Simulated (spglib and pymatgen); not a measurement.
# LuF$_{3}$: a form to analyse

```yaml
crystal:
  lattice:
    - [6.57548, 0.00000, 0.00000]
    - [-3.28774, 5.69453, 0.00000]
    - [0.00000, 0.00000, 6.76122]
  atoms:
    - { symbol: Lu, position: [0.34685, 0.00000, 0.75000] }
    - { symbol: Lu, position: [0.65315, 0.00000, 0.25000] }
    - { symbol: Lu, position: [0.00000, 0.34685, 0.75000] }
    - { symbol: Lu, position: [0.00000, 0.65315, 0.25000] }
    - { symbol: Lu, position: [0.65315, 0.65315, 0.75000] }
    - { symbol: Lu, position: [0.34685, 0.34685, 0.25000] }
    - { symbol: F, position: [0.00000, 0.00000, 0.75000] }
    - { symbol: F, position: [0.00000, 0.00000, 0.25000] }
    - { symbol: F, position: [0.33333, 0.66667, 0.68310] }
    - { symbol: F, position: [0.66667, 0.33333, 0.31690] }
    - { symbol: F, position: [0.66667, 0.33333, 0.81690] }
    - { symbol: F, position: [0.33333, 0.66667, 0.18310] }
    - { symbol: F, position: [0.37558, 0.30466, 0.57752] }
    - { symbol: F, position: [0.62442, 0.69534, 0.42248] }
    - { symbol: F, position: [0.69534, 0.07092, 0.57752] }
    - { symbol: F, position: [0.30466, 0.92908, 0.42248] }
    - { symbol: F, position: [0.92908, 0.62442, 0.57752] }
    - { symbol: F, position: [0.07092, 0.37558, 0.42248] }
    - { symbol: F, position: [0.30466, 0.37558, 0.92248] }
    - { symbol: F, position: [0.69534, 0.62442, 0.07752] }
    - { symbol: F, position: [0.07092, 0.69534, 0.92248] }
    - { symbol: F, position: [0.92908, 0.30466, 0.07752] }
    - { symbol: F, position: [0.62442, 0.92908, 0.92248] }
    - { symbol: F, position: [0.37558, 0.07092, 0.07752] }
```

**Question.** Give the reciprocal lattice vectors (with 2π) and the volume of the Brillouin zone.

**Answer.** rows in 1/Å:
```
0.9555  0.5517  0.0000
0.0000  1.1034  0.0000
0.0000  0.0000  0.9293
```

Zone volume 0.9798 Å⁻³.

**Question.** How many irreducible k-points remain of a Γ-centred 6×6×5 mesh, with time reversal?

**Answer.** 27 of 180.

**Question.** Which high-symmetry points and path would a band plot use?

**Answer.** Several could match; the one computed here: the path of Hinuma et al. (seekpath, lattice type hP2): Γ–M, M–K, K–Γ, Γ–A, A–L, L–H, H–A, L–M, H–K.

```tsv
point	k1	k2	k3
Γ	0.0000	0.0000	0.0000
M	0.5000	0.0000	0.0000
K	0.3333	0.3333	0.0000
A	0.0000	0.0000	0.5000
L	0.5000	0.0000	0.5000
H	0.3333	0.3333	0.5000
```

The structure is the DFT-relaxed one (GGA, GGA+U or r2SCAN) of Materials Project entry mp-1210818. (spglib and pymatgen; tolerance 0.01 Å.)
